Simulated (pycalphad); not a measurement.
Effect of Li content in Mg-Li

Source of the numbers: pycalphad with the COST 507 light-alloy database (1999); pressure 1 atm. The database dates from 1999; later assessments differ in places, in temperatures and in the compounds included. Amounts are mole fractions of atoms.

Q: One of these alloys has its liquidus at 612 K, its solidus at 535 K, and holds BCC_A2 1.00 at 530 K. Which?
(A) Mg-13.03Li (at.%)
(B) Mg-52.1Li (at.%)
(C) Mg-39.08Li (at.%)
(D) Mg-78.15Li (at.%)

A: D, Mg-78.15Li (at.%). The others: Mg-13.03Li (at.%), liquidus 894, solidus 882; Mg-39.08Li (at.%), liquidus 853, solidus 835; Mg-52.1Li (at.%), liquidus 802, solidus 737

BCC_A2 is bcc.
